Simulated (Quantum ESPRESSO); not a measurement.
Quantum ESPRESSO run on SiO₂ (Cmm2, 6 atoms in the cell): self-consistent single point.

Method of the run: PBE, GBRV 1.5 ultrasoft (PBE) pseudopotentials (plane waves; Quantum ESPRESSO).

```
CELL_PARAMETERS angstrom
      4.19254     0.00000     0.00000
      0.00000     4.19254     0.00000
      0.00000     0.00000     2.67801
ATOMIC_POSITIONS crystal
  Si 0.00000 0.00000 0.01867
  Si 0.50000 0.50000 0.50000
  O  0.30600 0.30600 0.00000
  O  0.80600 0.19400 0.50000
  O  0.19400 0.80600 0.50000
  O  0.69400 0.69400 0.00000
```

Reference input (self-consistent single point, DFT, PBE, plane waves, GBRV 1.5 ultrasoft (PBE) pseudopotentials): ecutwfc = 40 Ry; ecutrho = 200 Ry; occupations = smearing; smearing = fd; degauss = 0.00147 Ry; potentials = {Si: si_pbe_v1.uspp.F.UPF, O: o_pbe_v1.2.uspp.F.UPF}; K_POINTS = automatic 4 4 7 0 0 0; conv_thr = 1e-09 Ry. This run's input differs from it in these lines:

```diff
@@ -36,3 +36,3 @@
 K_POINTS automatic
-4 4 7  0 0 0
+4 4 6  1 1 1
```

Log, with long lists cut:

```
     Self-consistent Calculation

     iteration #  1     ecut=    40.00 Ry     beta= 0.70

     total energy              =    -148.48885049 Ry
     estimated scf accuracy    <       1.14870292 Ry

     iteration #  2     ecut=    40.00 Ry     beta= 0.70

     total energy              =    -148.86546390 Ry
     estimated scf accuracy    <       0.54755210 Ry

     iteration #  3     ecut=    40.00 Ry     beta= 0.70

     total energy              =    -148.94714834 Ry
     estimated scf accuracy    <       0.00679899 Ry

   [... 6 blocks of this kind left out ...]

     iteration # 10     ecut=    40.00 Ry     beta= 0.70

     total energy              =    -148.95061947 Ry
     estimated scf accuracy    <          9.6E-09 Ry

     iteration # 11     ecut=    40.00 Ry     beta= 0.70
     End of self-consistent calculation

     the Fermi energy is    14.1986 ev

!    total energy              =    -148.95061947 Ry
     estimated scf accuracy    <          1.3E-11 Ry
     smearing contrib. (-TS)   =       0.00000000 Ry
     internal energy E=F+TS    =    -148.95061947 Ry

     convergence has been achieved in  11 iterations

     Forces acting on atoms (cartesian axes, Ry/au):

     atom    1 type  1   force =     0.00000000    0.00000000   -0.04436719
     atom    2 type  1   force =     0.00000000    0.00000000   -0.00043587
     atom    3 type  2   force =    -0.00116054   -0.00116054    0.00256579
     atom    4 type  2   force =    -0.00310440    0.00310440    0.01983574
     atom    5 type  2   force =     0.00310440   -0.00310440    0.01983574
     atom    6 type  2   force =     0.00116054    0.00116054    0.00256579

     Total force =     0.053034     Total SCF correction =     0.000007

          total   stress  (Ry/bohr**3)                   (kbar)     P=       78.57
   0.00053097  -0.00002211   0.00000000           78.11       -3.25        0.00
  -0.00002211   0.00053097   0.00000000           -3.25       78.11        0.00
   0.00000000   0.00000000   0.00054040            0.00        0.00       79.50

   JOB DONE.
```

The run converged in 11 iterations. Against the reference run the free energy stays essentially unchanged (within 1 meV/atom), the pressure moves little (7.85 to 7.86 GPa), the largest force stays at 1.141 eV/Å and the gap on the mesh goes from 5.465 to 6.497 eV.

The starting cell has typed, rounded lattice constants, without a prior relaxation at this level. Its lattice was rescaled by up to half a per cent. One atom was moved a little off its site on purpose. Forces in this geometry exceed 1 eV/Å. Another mesh or the band path of this cell gives a smaller gap, so this value is not converged in the mesh.
